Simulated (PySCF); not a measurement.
Gas-phase reaction: BCl₃ + 2 H + 2 BH₂ → 3 BH₂Cl

Method: PySCF energies plus ideal-gas RRHO corrections (1 bar). S°(298 K) at PBE0/def2-TZVP differs from the NASA 1993 table for BH₂ (+14 J/mol/K); whether the harmonic model or the table's entry is off was not settled. † marks an energy on the PBE0/def2-TZVP geometry and frequencies; other levels use their own. CCSD(T) freezes the core. 6-31G* has spherical d functions here. Open shells (unrestricted): H (multiplicity 2), BH₂ (multiplicity 2); the rest are closed-shell singlets. B3LYP is the form with VWN-RPA correlation. BH₂Cl: computed as isolated molecules; such fragments, hydroxides, amides, oligomers or adducts are transient or little studied in the gas. CCSD(T) isn't extrapolated to the basis-set limit; its ΔH°(298 K) is -883.2 kJ in def2-SVP and -906.6 kJ in def2-TZVPP. The harmonic model lacks anharmonicity and excited electronic states, which grow with temperature; levels with a mode under 35 cm⁻¹ are left out.

ΔH° and ΔS° at 298 K: B3LYP/6-31G* -931 kJ, -204 J/K; CCSD(T)/def2-SVP† -883 kJ, -204 J/K; CCSD(T)/def2-TZVPP† -907 kJ, -204 J/K.

Task: With the heat capacities included, give log10 K (1 bar) at 1000, 1200, 1400, 1600, 2000 K from B3LYP/6-31G*, CCSD(T)/def2-SVP†, CCSD(T)/def2-TZVPP†.

Result: 
| T (K) | B3LYP/6-31G* | CCSD(T)/def2-SVP† | CCSD(T)/def2-TZVPP† |
|---|---|---|---|
| 1000 | 36.9 | 34.5 | 35.7 |
| 1200 | 28.7 | 26.6 | 27.6 |
| 1400 | 22.7 | 21.0 | 21.8 |
| 1600 | 18.3 | 16.7 | 17.5 |
| 2000 | 12.0 | 10.8 | 11.4 |
